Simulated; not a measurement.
A user runs the unnamed code on AlN (P6_3/mmc, 4 atoms in the cell) and asks whether the run is sound. The aim is a self-consistent single point with DFT, PBEsol, plane waves, default PAW files made with PBE.

Input:

Input for the unnamed code:
```yaml
crystal:
  lattice:
    - [3.098573, 0.000000, 0.000000]
    - [-1.549287, 2.683444, 0.000000]
    - [0.000000, 0.000000, 4.318653]
  atoms:
    - { symbol: Al, position_ang: [0.000000, 0.000000, 0.000000] }
    - { symbol: Al, position_ang: [0.000000, 0.000000, 2.159327] }
    - { symbol: N, position_ang: [-0.000002, 1.788964, 1.079663] }
    - { symbol: N, position_ang: [1.549288, 0.894480, 3.238990] }
basis:
  ecutwfc: 125.0
kpoints:
  mp_grid: { grid: [8, 8, 5] }
hamiltonian:
  xc: pbesol
  pseudopotentials: { kind: paw }
scf:
  occupations: { method: fermi_dirac, width: 0.1 }
output:
  forces: true
  eigenvalues: true
  stress: true
```

Log, with long lists cut:

```
   [... lines left out ...]
Pseudopotential: N, paw, valence charge 5
Crystal: 4 atoms, lattice volume = 35.909 Å³
Basis set: ecut = 125 eV, 109 PW (Γ), exchange–correlation on 24×24×32 points (8 copies of the dense FFT grid, shifted against one another)
Bands: 12, of which v1, the nominal top of the filled ones, is band 8 counted from 1 (7 counted from 0)
Symmetry: 24 space group operations
Space group: P63/mmc (ITA 194), of the structure as read, at distance tolerance 3.3e-5 Å
k-points: 30 of 320
PAW frozen core: Al, regenerated for the run's functional, and the local potential with it
PAW frozen core: N, regenerated for the run's functional, and the local potential with it
Initial density: superposition of atomic densities (neutral atoms: chi_scale 0, normalization atom), corrected by the library's trained network
Initial wavefunctions: pseudopotential atomic-orbital guess
Eigensolver: davidson
Functional: x = pbesol(κ = 0.804, μ = 0.12345679012345678), c = pbesol(β = 0.046)
SCF iter   1: F=—  HF=-1782.584210 eV  |F-HF|=—  |Δ(HF+E_count)|=         —  Δρ=2.32e-1  dr2=1.35e1  ethr=1.77e-3  ⟨swp⟩=5.4  Hψ=2283  notcnv=0
all-band conjugate gradients solve this SCF's bands
preconditioner: auto → none
SCF iter   2: F=—  HF=-1777.561957 eV  |F-HF|=—  |Δ(HF+E_count)|=    5.02e0  Δρ=1.00e-1  dr2=1.85e0  ethr=1.77e-3  ⟨swp⟩=3.0  Hψ=1041  notcnv=0
   [... lines left out ...]
SCF iter   5: F=—  HF=-1776.673339 eV  |F-HF|=—  |Δ(HF+E_count)|=   1.82e-5  Δρ=8.29e-5  dr2=1.08e-6  ethr=4.12e-6  ⟨swp⟩=2.3  Hψ=577  notcnv=0
SCF iter   6: F=—  HF=-1776.671680 eV  |F-HF|=—  |Δ(HF+E_count)|=   1.66e-3  Δρ=5.61e-5  dr2=1.02e-6  ethr=6.25e-10  ⟨swp⟩=7.4  Hψ=2194  notcnv=0
SCF iter   7: F=—  HF=-1776.671680 eV  |F-HF|=—  |Δ(HF+E_count)|=   1.45e-7  Δρ=3.43e-5  dr2=4.19e-7  ethr=6.37e-9  ⟨swp⟩=1.0  Hψ=360  notcnv=0
SCF iter   8: F=-1776.671680 eV  HF=-1776.671680 eV  |F-HF|=2.70e-8  |Δ(HF+E_count)|=   1.00e-7  Δρ=1.31e-5  dr2=5.93e-8  ethr=6.25e-10  ⟨swp⟩=3.0  Hψ=1195  notcnv=0
SCF 1 converged in 8 iterations: F = -1776.671680 eV  dr2 = 5.93e-8
Free energy (F): -1776.671680 eV
Internal energy: -1776.670139 eV  (E = F + TS)
E sigma→0 (E₀):  -1776.670909 eV
Entropy (-TS):   -0.001541 eV (-0.385 meV/atom)
Fermi energy:    12.553613 eV
--- Forces (eV/Å), atoms counted from 1 ---
  atom   1  Al    -0.00000000     0.00000000     0.00000000
   [... zero for the other atoms too ...]
--- Stress (GPa, compression-positive) ---
      -25.728492       0.000000      -0.000000
       -0.000000     -25.728492       0.000000
       -0.000000       0.000000     108.319781
  P = ⅓ Tr σ = 18.9543 GPa (189.543 kbar)
  The stress holds the Pulay correction. Without it, at fixed plane waves, as pw.x and ABINIT print it: P = -153.7233 GPa
```

Q: Can these results be used? Check the input.

A: The run is not sound. The fault is a basis or grid far too coarse for these potentials. Far below the cutoff that the potentials were made for, the basis cannot represent the orbitals near the nuclei, and energies, forces and above all the stress go wrong. To fix it, restore the cutoff that the potentials need and check convergence. The run converged in 8 iterations without an error; against the sound input the free energy goes up by 7.95 eV/atom and the pressure goes from -0.39 to 18.95 GPa. At a fixed set of plane waves, without the program's Pulay estimate, the pressure is -153.72 GPa against -0.94 GPa.

The sound input it was made from differs as follows (other fixes are possible):
```diff
-basis:
-  ecutwfc: 125.0
```

With that input, the run converged in 6 iterations: free energy E − TS (on the zero of these files) -1808.4699 eV; gap on the k-point mesh 1.66 eV; pressure -0.39 GPa (DFT, PBEsol, plane waves, default PAW files made with PBE).

On the sound input: the starting cell was generated: these elements placed on a structure prototype, without a prior relaxation; it need not be a known phase or ordering of this composition. Its lattice was rescaled by a random factor within 2.5 % of one. The unnamed code's pressure includes its estimate of the finite-basis (Pulay) stress. Without the estimate this run gives -0.94 GPa.
